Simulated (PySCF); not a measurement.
Precursor series W Cl-CH3. Isolated molecules, 0 K electronic values unless said otherwise. One relaxed conformer stands for each flexible species; it need not be the lowest.

All values below come from B3LYP-D3(BJ)/def2-TZVP // PBE-D3(BJ)/def2-SVP (PySCF 2.14.0). All candidates: neutral, multiplicity 1. B3LYP has the VWN-RPA correlation part, as in Gaussian. 

dipole moment: 3.15 D
LUMO: -3.86 eV
HOMO–LUMO gap: 3.78 eV

### Question
Identify which member has these values.
A. [W(Cl)3(CH3)3]
B. [W(Cl)5(CH3)]
C. [W(CH3)6]
D. [W(Cl)2(CH3)4]

### Answer
D, [W(Cl)2(CH3)4]. The others give [W(Cl)3(CH3)3]: 2.60 D, -3.95 eV, 4.23 eV; [W(CH3)6]: 1.57 D, -2.22 eV, 4.62 eV; [W(Cl)5(CH3)]: 1.68 D, -5.10 eV, 3.06 eV
